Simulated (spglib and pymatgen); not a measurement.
**ScBe$_{13}$: a form to analyse**

```cif
data_Be104Sc8
_chemical_formula_sum 'Sc8 Be104'
_space_group_name_H-M_alt 'Fm-3c'
_space_group_IT_number 226
_space_group_name_Hall '-F 4a 2 3'
_cell_length_a 10.04559
_cell_length_b 10.04559
_cell_length_c 10.04559
_cell_angle_alpha 90.000
_cell_angle_beta 90.000
_cell_angle_gamma 90.000
loop_
_atom_site_label
_atom_site_type_symbol
_atom_site_symmetry_multiplicity
_atom_site_Wyckoff_symbol
_atom_site_fract_x
_atom_site_fract_y
_atom_site_fract_z
_atom_site_occupancy
Sc1 Sc 8 a 0.25000 0.25000 0.25000 1
Be1 Be 96 i 0.00000 0.17761 0.11514 1
Be2 Be 8 b 0.00000 0.00000 0.00000 1
```

Question: Compute the powder pattern for Mo Kα radiation (λ = 0.71073 Å).

Answer: Simulated powder pattern, Mo Kα, λ = 0.71073 Å (kinematic, ideal powder, no thermal factors, no anomalous dispersion; the 30 strongest lines at most, above 1 %, up to 2θ = 45°):

```json
[
 {"2θ (°)": "8.11", "d (Å)": "5.023", "I/Imax (%)": "34", "hkl": "(200)"},
 {"2θ (°)": "11.48", "d (Å)": "3.552", "I/Imax (%)": "77", "hkl": "(220)"},
 {"2θ (°)": "14.08", "d (Å)": "2.900", "I/Imax (%)": "45", "hkl": "(222)"},
 {"2θ (°)": "16.27", "d (Å)": "2.511", "I/Imax (%)": "24", "hkl": "(400)"},
 {"2θ (°)": "18.21", "d (Å)": "2.246", "I/Imax (%)": "93", "hkl": "(420)"},
 {"2θ (°)": "19.96", "d (Å)": "2.051", "I/Imax (%)": "100", "hkl": "(422)"},
 {"2θ (°)": "23.09", "d (Å)": "1.776", "I/Imax (%)": "6.1", "hkl": "(440)"},
 {"2θ (°)": "24.16", "d (Å)": "1.698", "I/Imax (%)": "31", "hkl": "(531)"},
 {"2θ (°)": "24.51", "d (Å)": "1.674", "I/Imax (%)": "4.9", "hkl": "(442)+(600)"},
 {"2θ (°)": "25.86", "d (Å)": "1.588", "I/Imax (%)": "35", "hkl": "(620)"},
 {"2θ (°)": "27.14", "d (Å)": "1.514", "I/Imax (%)": "9.8", "hkl": "(622)"},
 {"2θ (°)": "28.37", "d (Å)": "1.450", "I/Imax (%)": "13", "hkl": "(444)"},
 {"2θ (°)": "29.56", "d (Å)": "1.393", "I/Imax (%)": "23", "hkl": "(640)"},
 {"2θ (°)": "30.70", "d (Å)": "1.342", "I/Imax (%)": "35", "hkl": "(642)"},
 {"2θ (°)": "32.88", "d (Å)": "1.256", "I/Imax (%)": "7.4", "hkl": "(800)"},
 {"2θ (°)": "33.92", "d (Å)": "1.218", "I/Imax (%)": "25", "hkl": "(820)+(644)"},
 {"2θ (°)": "34.94", "d (Å)": "1.184", "I/Imax (%)": "10", "hkl": "(660)+(822)"},
 {"2θ (°)": "35.92", "d (Å)": "1.152", "I/Imax (%)": "5.1", "hkl": "(662)"},
 {"2θ (°)": "36.89", "d (Å)": "1.123", "I/Imax (%)": "6.1", "hkl": "(840)"},
 {"2θ (°)": "37.60", "d (Å)": "1.103", "I/Imax (%)": "4.2", "hkl": "(753)"},
 {"2θ (°)": "37.84", "d (Å)": "1.096", "I/Imax (%)": "5.4", "hkl": "(842)"},
 {"2θ (°)": "38.76", "d (Å)": "1.071", "I/Imax (%)": "1.1", "hkl": "(664)"},
 {"2θ (°)": "39.44", "d (Å)": "1.053", "I/Imax (%)": "3.8", "hkl": "(931)"},
 {"2θ (°)": "40.56", "d (Å)": "1.025", "I/Imax (%)": "13", "hkl": "(844)"},
 {"2θ (°)": "42.29", "d (Å)": "0.985", "I/Imax (%)": "21", "hkl": "(862)+(10 2 0)"},
 {"2θ (°)": "42.93", "d (Å)": "0.971", "I/Imax (%)": "2.9", "hkl": "(951)"},
 {"2θ (°)": "43.14", "d (Å)": "0.967", "I/Imax (%)": "7.1", "hkl": "(10 2 2)+(666)"},
 {"2θ (°)": "44.59", "d (Å)": "0.937", "I/Imax (%)": "4.8", "hkl": "(953)"},
 {"2θ (°)": "44.79", "d (Å)": "0.933", "I/Imax (%)": "5.7", "hkl": "(10 4 0)+(864)"}
]
```

Coordinates from mp-972891 of the Materials Project (computed, not measured). By spglib and pymatgen, symprec 0.01 Å.
